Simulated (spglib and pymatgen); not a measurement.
```xyz
13
Lattice="5.4125 0.0000 0.0000 -2.7062 4.6873 0.0000 0.0000 0.0000 8.9378" Properties=species:S:1:pos:R:3 pbc="T T T"
Lu     0.0000     0.0000     0.0000
Fe     2.7062     0.0000     6.7505
Fe     2.7062     0.0000     2.1874
Fe     1.3531     2.3437     6.7505
Fe     1.3531     2.3437     2.1874
Fe    -1.3531     2.3437     6.7505
Fe    -1.3531     2.3437     2.1874
Sn     0.0000     3.1249     0.0000
Sn     2.7062     1.5624     0.0000
Sn     0.0000     3.1249     4.4689
Sn     2.7062     1.5624     4.4689
Sn     0.0000     0.0000     5.9312
Sn     0.0000     0.0000     3.0066
```

What is the symmetry of this crystal? Give space group, standard cell and sites.

Hexagonal, point group 6/mmm, Pearson symbol hP13; the primitive cell holds 13 atoms. Sites, in one of the equivalent choices of origin:

Space group P6/mmm (No. 191); a = 5.412 Å, b = 5.412 Å, c = 8.938 Å, α = 90.00°, β = 90.00°, γ = 120.00°

```json
[
 {"atom": "Lu", "site": "1a", "symmetry": "6/mmm", "x": "0.0000", "y": "0.0000", "z": "0.0000"},
 {"atom": "Fe", "site": "6i", "symmetry": "2mm", "x": "0.5000", "y": "0.5000", "z": "0.2447"},
 {"atom": "Sn", "site": "2c", "symmetry": "-6m2", "x": "0.3333", "y": "0.6667", "z": "0.0000"},
 {"atom": "Sn", "site": "2d", "symmetry": "-6m2", "x": "0.3333", "y": "0.6667", "z": "0.5000"},
 {"atom": "Sn", "site": "2e", "symmetry": "6mm", "x": "0.0000", "y": "0.0000", "z": "0.3364"}
]
```

Coordinates from mp-1104975 of the Materials Project (computed, not measured). Worked out with spglib and pymatgen to 0.01 Å.
